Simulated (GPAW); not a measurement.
# 1 ML Fe on Rh(111), hcp site, 2 substrate layers: a ladder in the smearing

Two starts of 1 ML Fe on Rh(111), hcp site, 2 substrate layers are run at each rung of the smearing. Which rung is enough?

Method: revPBE; plane waves with GPAW's PAW setups, scalar-relativistic, in GPAW 26.7.0.

### Step 1. Starting point

The cell holds 3 atoms: 2 Rh and 1 Fe. Cell: a = 2.684 Å, b = 2.684 Å, c = 18.282 Å, α = 90.0°, β = 90.0°, γ = 120.0°. pseudomorphic film on the substrate's lattice, hard-sphere layer spacings, unrelaxed, 14 A of vacuum. Vacuum lies along c.

### Step 2. Rung 1 (width 0.4 eV), start ferro +

A wide smearing converges easily but acts like a high temperature on the moments; each rung narrows it.

order1.py

```python
import json
import numpy as np
from ase import Atoms
from ase.parallel import paropen, parprint
from gpaw import GPAW

atoms = Atoms(['Rh', 'Rh', 'Fe'],
    cell=[[2.683965, 0.0, 0.0],
         [-1.341983, 2.324382, 0.0],
         [0.0, 0.0, 18.281685]],
    scaled_positions=[[0.0, 0.0, 0.382897],
         [0.666667, 0.333333, 0.502768],
         [0.0, 0.0, 0.617103]],
    pbc=True,
    magmoms=[0.0, 0.0, 2.8])
atoms.calc = GPAW(mode={'name': 'pw', 'ecut': 550},
    xc='revPBE',
    kpts={'size': (12, 12, 1), 'gamma': True},
    occupations={'name': 'marzari-vanderbilt', 'width': 0.4},
    convergence={'density': 0.0001, 'energy': 1e-05},
    maxiter=200,
    mixer={'name': 'pulay', 'beta': 0.02, 'nmaxold': 5, 'weight': 100},
    symmetry={'tolerance': 1e-4},
    txt='order1.txt')
e = atoms.get_potential_energy(force_consistent=True)
res = {'free_energy': e, 'energy_sigma0': atoms.get_potential_energy(), 'fermi_energy': atoms.calc.get_fermi_level()}
res['moments'] = atoms.get_magnetic_moments().tolist()
res['total'] = atoms.get_magnetic_moment()
parprint('site moments (muB):', np.round(res['moments'], 3))
parprint(f"total moment: {res['total']:.3f} muB")
parprint(f'free energy: {e:.6f} eV')
atoms.calc.write('order1.gpw')
with paropen('results.json', 'w') as f:
    json.dump(res, f)
```

Command:

```console
$ OMP_NUM_THREADS=1 mpirun -n 4 gpaw python order1.py > order1.log
```

Numbers of over 12 decimals in the logs are rounded to 6 here.

The program printed:

```text
site moments (muB): [-0.123  0.176  2.881]
total moment: 3.023 muB
free energy: -20.653469 eV

--- order1.txt ---
Input parameters:
  mode=PW(ecut=550),
  convergence={'density': 0.0001, 'energy': 1e-05},
  kpts=MonkhorstPack(size=(12, 12, 1), gamma=True),
  maxiter=200,
  mixer=Pulay(name='pulay', nmaxold=5, beta=0.02, weight=100, sigma=0.015, g_ss=None),
  occupations=Occupations(name='marzari-vanderbilt', width=0.4),
  symmetry=Symmetry(tolerance=0.0001),
  xc=XC(name='revPBE')

Diagonalizing LCAO Hamiltonian
Converting LCAO to pw mode

       Fe

           Rh

       Rh

Atoms  # Å, Bohr magnetons
|   | symbol |        x |        y |         z |    initial magnetic moments |
|---|--------|----------|----------|-----------|-----------------------------|
| 0 |     Rh | 0.000000 | 0.000000 |  7.000002 | ( 0.0000,  0.0000,  0.0000) |
| 1 |     Rh | 1.341984 | 0.774793 |  9.191446 | ( 0.0000,  0.0000,  0.0000) |
| 2 |     Fe | 0.000000 | 0.000000 | 11.281683 | ( 0.0000,  0.0000,  2.8000) |

Unit cell  # Å
| periodic |         x |        y |         z |   lengths |     angles |
|----------|-----------|----------|-----------|-----------|------------|
|      yes |  2.683965 | 0.000000 |  0.000000 |  2.683965 |  90.000000 |
|      yes | -1.341983 | 2.324382 |  0.000000 |  2.683965 |  90.000000 |
|      yes |  0.000000 | 0.000000 | 18.281685 | 18.281685 | 120.000008 |

Number of symmetries: 6

BZ-sampling:
  Number of BZ points: 144
  Number of IBZ points: 19

  Monkhorst-Pack size: [12, 12, 1]
  Monkhorst-Pack shift: [0.041667, 0.041667, 0.0]

Plane wave coefficients: 3361
Cutoff: 550.0 eV

Spin-components: 2 (collinear spins)
Bands:           29
Projectors:      18
Spin-degeneracy: 1
Datatype:        complex128

Parallelization:
  kpt:    4
  domain: 1
  band:   1

Density:
  Valence electrons: 38.0
  Components: 2
  Grid points: [ 15  15 100]
  Charge: 0.0  # |e|

Potential:
  Grid points: [ 15  15 100]

[... setups left out ...]
Reference energy: -294904.205318  # eV

eigensolver:
  PPCG
  Converge bands: occupied
  niter=2

density mixing:
  Pulay-Mixer
  Linear mixing parameters: 0.02
  Old densities: 5
  Fourier metric: weight=100, sigma=0.015

occupation numbers:
  Marzari-Vanderbilt:
    width: 0.4000  # eV

poisson solver:
  ecut: 4400.0  # eV

xc functional:
  name: revPBE with 2 nearest neighbor stencil

convergence criteria:
- Maximum integral of absolute [dens]ity change: 0.0001 electrons / valence electron
- Maximum [total energy] change in last 3 cyles: 1e-05 eV / valence electron
- Maximum integral of absolute [eigenst]ate change: 4e-08 eV^2 / valence electron
maximum number of iterations: 200

SCF iterations
|iter     |      energy | eigst |  dens |  magmom |
|---------|-------------|-------|-------|---------|
|iter:   1|       0s |  -24.904398 | +0.22 |       |  +2.8041|
|iter:   2|       1s |  -22.291516 | -1.23 | -0.64 |  +2.7675|
|iter:   3|       3s |  -21.622215 | -2.16 | -0.96 |  +2.7723|
|iter:   4|       5s |  -21.203234 | -2.03 | -1.05 |  +2.7589|
|iter:   5|       6s |  -21.207422 | -2.66 | -1.15 |  +2.7717|
|iter:   6|       8s |  -20.698103 | -1.27 | -1.12 |  +2.8029|
|iter:   7|       9s |  -20.709445 | -2.08 | -1.43 |  +2.7908|
|iter:   8|      11s |  -20.606760 | -2.51 | -1.36 |  +2.8188|
|iter:   9|      12s |  -20.603049 | -3.12 | -1.60 |  +2.8264|
|iter:  10|      14s |  -20.604603 | -4.41 | -1.68 |  +2.8296|
[... 26 iterations left out ...]
|iter:  37|      56s |  -20.653456c| -7.41c| -3.49 |  +3.0271|
|iter:  38|      58s |  -20.653460c| -7.51c| -3.55 |  +3.0268|
|iter:  39|      60s |  -20.653464c| -7.18 | -3.61 |  +3.0261|
|iter:  40|      61s |  -20.653466c| -7.76c| -3.71 |  +3.0256|
|iter:  41|      62s |  -20.653466c| -7.73c| -3.77 |  +3.0253|
|iter:  42|      64s |  -20.653467c| -7.59c| -3.80 |  +3.0245|
|iter:  43|      64s |  -20.653468c| -8.13c| -3.87 |  +3.0243|
|iter:  44|      66s |  -20.653469c| -7.74c| -3.90 |  +3.0235|
|iter:  45|      67s |  -20.653469c| -7.86c| -3.99 |  +3.0232|
|iter:  46|      68s |  -20.653469c| -7.66c| -4.03c|  +3.0227|

Converged in 46 steps
Energy contributions relative to reference atoms: (reference = -294904.205318)

Energy contributions:
  Kinetic:           0.824102
  Coulomb:          -4.496268
  Zero:             -0.067733
  External:          0.000000
  Xc:              -16.927693
  Entropy:           0.014123
  Spinorbit:         0.000000
  ----------------------------
  Free energy:     -20.653469
  Extrapolated:    -20.653469

dipole moment: (-4.288082, -14.342640, 0.041533)  # |e|*Ang

Total magnetic moment: (0.000000, 0.000000, 3.022714)

Local magnetic moments
|        x |        y |         z |
|----------|----------|-----------|
| 0.000000 | 0.000000 | -0.123466 |  # Rh   0
| 0.000000 | 0.000000 |  0.175752 |  # Rh   1
| 0.000000 | 0.000000 |  2.881347 |  # Fe   2

Fermi level: 0.852
Eigenvalues  # (at kpt = [-0.000, -0.000, 0.000])
| band index |      eig [eV] | occ [0-1] |      eig [eV] | occ [0-1] |
|------------|---------------|-----------|---------------|-----------|
|          0 |       -45.872 |     1.000 |       -45.739 |     1.000 |
|        ... |               |           |               |           |
|         13 |        -1.730 |     1.000 |        -1.592 |     1.000 |
|         14 |        -1.730 |     1.000 |        -0.114 |     1.014 |
|         15 |        -1.445 |     1.000 |        -0.114 |     1.014 |
|         16 |        -1.445 |     1.000 |        -0.039 |     1.024 |
|         17 |        -0.890 |     1.000 |         0.824 |     0.449 |
|         18 |        -0.890 |     1.000 |         0.824 |     0.449 |
|         19 |         0.133 |     1.060 |         0.948 |     0.253 |
|         20 |         0.235 |     1.080 |         1.488 |     0.003 |
|         21 |         0.235 |     1.080 |         1.488 |     0.003 |
|         22 |         1.136 |     0.076 |         1.824 |     0.000 |
|         23 |         1.136 |     0.076 |         2.326 |     0.000 |
|         24 |         1.704 |     0.000 |         2.327 |     0.000 |
|         25 |         5.106 |     0.000 |         5.209 |     0.000 |
|         26 |         5.835 |     0.000 |         5.892 |     0.000 |
|         27 |         6.909 |     0.000 |         7.034 |     0.000 |
|         28 |         8.944 |     0.000 |         9.068 |     0.000 |

No gap
No difference between direct/indirect transitions
```

Wall time 73 s (4 MPI ranks of Arm Neoverse V1, shared host); peak memory 0.84 GiB; 4.9 min of CPU time.

Spin moment in the augmentation sphere by atom:

```
atom  spin moment in the augmentation sphere (μB)
 Rh1                                        -0.12
 Rh2                                         0.18
 Fe3                                         2.88
```

Read from the output:

```yaml
magnetization: 3.023 μB
final_state: ferromagnetic
```

After 46 cycles the largest moment stands at 2.88 μB.

### Step 3. Rung 1 (width 0.4 eV), start antiferro q=(0,1/2,0) +-

The second start gives the energy difference between the two end states, the quantity that is followed up the ladder. Its q is in fractions of the reciprocal vectors of the first run's cell.

order2.py

```python
import json
import numpy as np
from ase import Atoms
from ase.parallel import paropen, parprint
from gpaw import GPAW

atoms = Atoms(['Rh', 'Rh', 'Rh', 'Rh', 'Fe', 'Fe'],
    cell=[[2.683965, 0.0, 0.0],
         [-2.683966, 4.648764, 0.0],
         [0.0, 0.0, 18.281685]],
    scaled_positions=[[0.0, 0.0, 0.382897],
         [0.0, 0.5, 0.382897],
         [0.666667, 0.1666665, 0.502768],
         [0.666667, 0.6666665, 0.502768],
         [0.0, 0.0, 0.617103],
         [0.0, 0.5, 0.617103]],
    pbc=True,
    magmoms=[0.0, 0.0, 0.0, 0.0, 2.8, -2.8])
atoms.calc = GPAW(mode={'name': 'pw', 'ecut': 550},
    xc='revPBE',
    kpts={'size': (12, 6, 1), 'gamma': True},
    occupations={'name': 'marzari-vanderbilt', 'width': 0.4},
    convergence={'density': 0.0001, 'energy': 1e-05},
    maxiter=200,
    mixer={'name': 'pulay', 'beta': 0.02, 'nmaxold': 5, 'weight': 100},
    symmetry={'tolerance': 1e-4},
    txt='order2.txt')
e = atoms.get_potential_energy(force_consistent=True)
res = {'free_energy': e, 'energy_sigma0': atoms.get_potential_energy(), 'fermi_energy': atoms.calc.get_fermi_level()}
res['moments'] = atoms.get_magnetic_moments().tolist()
res['total'] = atoms.get_magnetic_moment()
parprint('site moments (muB):', np.round(res['moments'], 3))
parprint(f"total moment: {res['total']:.3f} muB")
parprint(f'free energy: {e:.6f} eV')
atoms.calc.write('order2.gpw')
with paropen('results.json', 'w') as f:
    json.dump(res, f)
```

Command:

```console
$ OMP_NUM_THREADS=1 mpirun -n 4 gpaw python order2.py > order2.log
```

The program printed:

```text
site moments (muB): [ 0.013 -0.013  0.01  -0.01   2.744 -2.744]
total moment: -0.000 muB
free energy: -41.262445 eV

--- order2.txt ---
Input parameters:
  mode=PW(ecut=550),
  convergence={'density': 0.0001, 'energy': 1e-05},
  kpts=MonkhorstPack(size=(12, 6, 1), gamma=True),
  maxiter=200,
  mixer=Pulay(name='pulay', nmaxold=5, beta=0.02, weight=100, sigma=0.015, g_ss=None),
  occupations=Occupations(name='marzari-vanderbilt', width=0.4),
  symmetry=Symmetry(tolerance=0.0001),
  xc=XC(name='revPBE')

Diagonalizing LCAO Hamiltonian
Converting LCAO to pw mode

        Fe
          Fe
            Rh
              Rh

        Rh
          Rh

Atoms  # Å, Bohr magnetons
|   | symbol |         x |        y |         z |    initial magnetic moments |
|---|--------|-----------|----------|-----------|-----------------------------|
| 0 |     Rh |  0.000000 | 0.000000 |  7.000002 | ( 0.0000,  0.0000,  0.0000) |
| 1 |     Rh | -1.341983 | 2.324382 |  7.000002 | ( 0.0000,  0.0000,  0.0000) |
| 2 |     Rh |  1.341984 | 0.774793 |  9.191446 | ( 0.0000,  0.0000,  0.0000) |
| 3 |     Rh |  0.000001 | 3.099175 |  9.191446 | ( 0.0000,  0.0000,  0.0000) |
| 4 |     Fe |  0.000000 | 0.000000 | 11.281683 | ( 0.0000,  0.0000,  2.8000) |
| 5 |     Fe | -1.341983 | 2.324382 | 11.281683 | ( 0.0000,  0.0000, -2.8000) |

Number of symmetries: 1

BZ-sampling:
  Number of BZ points: 72
  Number of IBZ points: 38

  Monkhorst-Pack size: [12, 6, 1]
  Monkhorst-Pack shift: [0.041667, 0.083333, 0.0]

Plane wave coefficients: 6716
Cutoff: 550.0 eV

Spin-components: 2 (collinear spins)
Bands:           50
Projectors:      36
Spin-degeneracy: 1
[...]
Converged in 42 steps
Energy contributions relative to reference atoms: (reference = -589808.410637)

Energy contributions:
  Kinetic:          -4.658282
  Coulomb:          -3.923408
  Zero:             -0.115970
  External:          0.000000
  Xc:              -32.492366
  Entropy:          -0.072420
  Spinorbit:         0.000000
  ----------------------------
  Free energy:     -41.262445
  Extrapolated:    -41.262445

dipole moment: (-8.587855, -28.723318, 0.066794)  # |e|*Ang

Total magnetic moment: (0.000000, 0.000000, -0.000000)

Local magnetic moments
|        x |        y |         z |
|----------|----------|-----------|
| 0.000000 | 0.000000 |  0.012933 |  # Rh   0
| 0.000000 | 0.000000 | -0.012933 |  # Rh   1
| 0.000000 | 0.000000 |  0.009949 |  # Rh   2
| 0.000000 | 0.000000 | -0.009949 |  # Rh   3
| 0.000000 | 0.000000 |  2.743581 |  # Fe   4
| 0.000000 | 0.000000 | -2.743581 |  # Fe   5

Fermi level: 0.851
Eigenvalues  # (at kpt = [-0.000, 0.000, 0.000])
| band index |      eig [eV] | occ [0-1] |      eig [eV] | occ [0-1] |
|------------|---------------|-----------|---------------|-----------|
|          0 |       -46.194 |     1.000 |       -46.194 |     1.000 |
|        ... |               |           |               |           |
|         29 |        -0.903 |     1.000 |        -0.903 |     1.000 |
|         30 |        -0.804 |     1.000 |        -0.804 |     1.000 |
|         31 |        -0.269 |     1.003 |        -0.269 |     1.003 |
|         32 |        -0.038 |     1.024 |        -0.038 |     1.024 |
[...]
|         42 |         1.719 |     0.000 |         1.719 |     0.000 |
|         43 |         1.931 |     0.000 |         1.931 |     0.000 |
|         44 |         1.971 |     0.000 |         1.971 |     0.000 |
|        ... |               |           |               |           |
|         49 |         5.216 |     0.000 |         5.216 |     0.000 |

No gap
No difference between direct/indirect transitions
```

Run time: 8.5 min. Hardware: 4 MPI ranks; peak memory 1.5 GiB; 34 min of CPU time.

Spin moment in the augmentation sphere by atom:

```csv
atom,spin moment in the augmentation sphere (μB)
Rh1,0.01
Rh2,-0.01
Rh3,0.01
Rh4,-0.01
Fe5,2.74
Fe6,-2.74
```

This step gave:

```
magnetization : 0 μB
final state   : antiferromagnetic
```

This start lies +22.2 meV a seeded atom from the first; its largest moment is 2.74 μB.

### Step 4. Rung 2 (width 0.2 eV), start ferro +

order1.py is the script of step 2 with these lines changed:

```diff
@@ -18,3 +18,3 @@
     kpts={'size': (12, 12, 1), 'gamma': True},
-    occupations={'name': 'marzari-vanderbilt', 'width': 0.4},
+    occupations={'name': 'marzari-vanderbilt', 'width': 0.2},
     convergence={'density': 0.0001, 'energy': 1e-05},
```

Command:

```console
$ OMP_NUM_THREADS=1 mpirun -n 4 gpaw python order1.py > order1.log
```

The program printed:

```text
site moments (muB): [-0.232  0.123  2.832]
total moment: 2.794 muB
free energy: -20.656694 eV

--- order1.txt ---
Input parameters:
  mode=PW(ecut=550),
  convergence={'density': 0.0001, 'energy': 1e-05},
  kpts=MonkhorstPack(size=(12, 12, 1), gamma=True),
  maxiter=200,
  mixer=Pulay(name='pulay', nmaxold=5, beta=0.02, weight=100, sigma=0.015, g_ss=None),
[...]
|         15 |        -1.402 |     1.000 |        -0.148 |     1.000 |
|         16 |        -1.402 |     1.000 |        -0.031 |     1.000 |
[...]
|         25 |         5.113 |     0.000 |         5.218 |     0.000 |
|         26 |         5.838 |     0.000 |         5.893 |     0.000 |
|         27 |         6.916 |     0.000 |         7.031 |     0.000 |
|         28 |         8.956 |     0.000 |         9.074 |     0.000 |

No gap
No difference between direct/indirect transitions

[key lines of the parts left out:]
Free energy:     -20.656694
Converged in 65 steps
dipole moment: (-4.294155, -14.336695, 0.042537)  # |e|*Ang
Fermi level: 0.858
```

Wall time 1.8 min (4 MPI ranks); peak memory 0.83 GiB; 7.1 min of CPU time.

This step gave:

```yaml
magnetization: 2.794 μB
final_state: ferromagnetic
largest_moment: 2.832 μB
```

The largest moment moves by -0.05 μB from rung 1, at 1.5 times its CPU time.

### Step 5. Rung 2 (width 0.2 eV), start antiferro q=(0,1/2,0) +-

order2.py is the script of step 3 with these lines changed:

```diff
@@ -21,3 +21,3 @@
     kpts={'size': (12, 6, 1), 'gamma': True},
-    occupations={'name': 'marzari-vanderbilt', 'width': 0.4},
+    occupations={'name': 'marzari-vanderbilt', 'width': 0.2},
     convergence={'density': 0.0001, 'energy': 1e-05},
```

Command:

```console
$ OMP_NUM_THREADS=1 mpirun -n 4 gpaw python order2.py > order2.log
```

The program printed:

```text
site moments (muB): [-0.014  0.014  0.013 -0.013  2.744 -2.744]
total moment: -0.000 muB
free energy: -41.221738 eV

--- order2.txt ---
Input parameters:
  mode=PW(ecut=550),
  convergence={'density': 0.0001, 'energy': 1e-05},
  kpts=MonkhorstPack(size=(12, 6, 1), gamma=True),
  maxiter=200,
  mixer=Pulay(name='pulay', nmaxold=5, beta=0.02, weight=100, sigma=0.015, g_ss=None),
[...]
|         32 |        -0.037 |     1.000 |        -0.037 |     1.000 |
[...]
|         42 |         1.725 |     0.000 |         1.725 |     0.000 |
|         43 |         1.918 |     0.000 |         1.918 |     0.000 |
|         44 |         1.962 |     0.000 |         1.962 |     0.000 |
|        ... |               |           |               |           |
|         49 |         5.212 |     0.000 |         5.212 |     0.000 |

No gap
No difference between direct/indirect transitions

[key lines of the parts left out:]
Free energy:     -41.221738
Converged in 48 steps
dipole moment: (-8.580755, -28.727509, 0.071505)  # |e|*Ang
Fermi level: 0.861
```

Run time: 9.4 min. Hardware: 4 MPI ranks; peak memory 1.5 GiB.

This step gave:

```
magnetization  : 0 μB
final state    : antiferromagnetic
largest moment : 2.744 μB
```

This start lies +45.8 meV a seeded atom from the first, a change of +23.6 meV since rung 1; its largest moment is 2.74 μB.

### Step 6. Rung 3 (width 0.1 eV), start ferro +

order1.py is the script of step 4 with these lines changed:

```diff
@@ -18,3 +18,3 @@
     kpts={'size': (12, 12, 1), 'gamma': True},
-    occupations={'name': 'marzari-vanderbilt', 'width': 0.2},
+    occupations={'name': 'marzari-vanderbilt', 'width': 0.1},
     convergence={'density': 0.0001, 'energy': 1e-05},
```

Command:

```console
$ OMP_NUM_THREADS=1 mpirun -n 4 gpaw python order1.py > order1.log
```

The program printed:

```text
site moments (muB): [-0.275  0.11   2.816]
total moment: 2.715 muB
free energy: -20.656539 eV

--- order1.txt ---
Input parameters:
  mode=PW(ecut=550),
  convergence={'density': 0.0001, 'energy': 1e-05},
  kpts=MonkhorstPack(size=(12, 12, 1), gamma=True),
  maxiter=200,
  mixer=Pulay(name='pulay', nmaxold=5, beta=0.02, weight=100, sigma=0.015, g_ss=None),
[...]
|         15 |        -1.376 |     1.000 |        -0.155 |     1.000 |
|         16 |        -1.376 |     1.000 |        -0.022 |     1.000 |
[...]
|         25 |         5.115 |     0.000 |         5.217 |     0.000 |
|         26 |         5.836 |     0.000 |         5.890 |     0.000 |
|         27 |         6.917 |     0.000 |         7.029 |     0.000 |
|         28 |         8.959 |     0.000 |         9.073 |     0.000 |

No gap
No difference between direct/indirect transitions

[key lines of the parts left out:]
Free energy:     -20.656539
Converged in 58 steps
dipole moment: (-4.295184, -14.334026, 0.042395)  # |e|*Ang
Fermi level: 0.848
```

The job ended after 97 s (4 MPI ranks; peak memory 0.84 GiB; 6.4 min of CPU time).

Read from the output:

```yaml
magnetization: 2.715 μB
final_state: ferromagnetic
largest_moment: 2.816 μB
```

The largest moment moves by -0.02 μB from rung 2, at 0.91 times its CPU time.

### Step 7. Rung 3 (width 0.1 eV), start antiferro q=(0,1/2,0) +-

order2.py is the script of step 5 with these lines changed:

```diff
@@ -21,3 +21,3 @@
     kpts={'size': (12, 6, 1), 'gamma': True},
-    occupations={'name': 'marzari-vanderbilt', 'width': 0.2},
+    occupations={'name': 'marzari-vanderbilt', 'width': 0.1},
     convergence={'density': 0.0001, 'energy': 1e-05},
```

Command:

```console
$ OMP_NUM_THREADS=1 mpirun -n 4 gpaw python order2.py > order2.log
```

The program printed:

```text
site moments (muB): [-0.042  0.042  0.014 -0.014  2.753 -2.753]
total moment: 0.000 muB
free energy: -41.210072 eV

--- order2.txt ---
Input parameters:
  mode=PW(ecut=550),
  convergence={'density': 0.0001, 'energy': 1e-05},
  kpts=MonkhorstPack(size=(12, 6, 1), gamma=True),
  maxiter=200,
  mixer=Pulay(name='pulay', nmaxold=5, beta=0.02, weight=100, sigma=0.015, g_ss=None),
[...]
|         32 |        -0.037 |     1.000 |        -0.037 |     1.000 |
[...]
|         42 |         1.727 |     0.000 |         1.727 |     0.000 |
|         43 |         1.910 |     0.000 |         1.910 |     0.000 |
|         44 |         1.940 |     0.000 |         1.940 |     0.000 |
|        ... |               |           |               |           |
|         49 |         5.211 |     0.000 |         5.211 |     0.000 |

No gap
No difference between direct/indirect transitions

[key lines of the parts left out:]
Free energy:     -41.210072
Converged in 52 steps
dipole moment: (-8.577427, -28.731308, 0.074276)  # |e|*Ang
Fermi level: 0.860
```

Run time: 10 min. Hardware: 4 MPI ranks; peak memory 1.5 GiB.

Numbers from this step:

```yaml
magnetization: 0 μB
final_state: antiferromagnetic
largest_moment: 2.753 μB
```

This start lies +51.5 meV a seeded atom from the first, a change of +5.7 meV since rung 2; its largest moment is 2.75 μB.

[end of part 1 of 2]

[Logs and program files are shortened in this print: banners, set-up blocks, solver, clock and traceback lines can be left out without a mark of their own.]

[Logs are printed without paths, hosts, clocks, repeated set-up lines and the standing remarks that a program may print on its own settings, such as how far it seeks lower states.]

[Hosts, paths, dates, database ids (printed as entryN), source tags and the programs' standing remarks are cut or masked in the printed files.]

[Where a cell is said to come from a database of computed structures, the database is the Materials Project.]
